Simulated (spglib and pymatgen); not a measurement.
```cif
data_Co4LaP4Pr
_chemical_formula_sum 'La1 Pr1 Co4 P4'
_space_group_name_H-M_alt 'P4/mmm'
_space_group_IT_number 123
_space_group_name_Hall '-P 4 2'
_cell_length_a 3.81659
_cell_length_b 3.81659
_cell_length_c 10.85088
_cell_angle_alpha 90.000
_cell_angle_beta 90.000
_cell_angle_gamma 90.000
loop_
_atom_site_label
_atom_site_type_symbol
_atom_site_symmetry_multiplicity
_atom_site_Wyckoff_symbol
_atom_site_fract_x
_atom_site_fract_y
_atom_site_fract_z
_atom_site_occupancy
La1 La 1 d 0.50000 0.50000 0.50000 1
Pr1 Pr 1 a 0.00000 0.00000 0.00000 1
Co1 Co 4 i 0.00000 0.50000 0.24738 1
P1 P 2 h 0.50000 0.50000 0.14201 1
P2 P 2 g 0.00000 0.00000 0.35234 1
```

### Question
List the strongest reflections for Cu Kα1 radiation (λ = 1.54056 Å).

### Answer
Simulated powder pattern, Cu Kα1, λ = 1.54056 Å (kinematic, ideal powder, no thermal factors, no anomalous dispersion; the 30 strongest lines at most, above 1 %, up to 2θ = 90°):

| 2θ (°) | I/Imax (%) | hkl |
|---|---|---|
| 24.71 | 45 | (101) |
| 32.99 | 25 | (004) |
| 33.17 | 6.1 | (110) |
| 34.12 | 78 | (103) |
| 37.18 | 100 | (112) |
| 47.48 | 1.1 | (114) |
| 47.61 | 41 | (200) |
| 48.20 | 17 | (105) |
| 54.37 | 11 | (211) |
| 59.14 | 18 | (204) |
| 59.87 | 29 | (213) |
| 61.69 | 32 | (116) |
| 64.87 | 2.0 | (107) |
| 69.21 | 5.3 | (008) |
| 69.62 | 13 | (220) |
| 70.08 | 11 | (215) |
| 75.12 | 2.1 | (301) |
| 79.22 | 7.2 | (224) |
| 79.32 | 1.2 | (310) |
| 79.86 | 6.5 | (303) |
| 81.66 | 19 | (312) |
| 84.14 | 3.9 | (109) |
| 84.33 | 2.0 | (217) |
| 88.33 | 11 | (208) |
| 89.15 | 3.0 | (305) |

Coordinates from mp-1222832 of the Materials Project (computed, not measured). (spglib and pymatgen; tolerance 0.01 Å.)
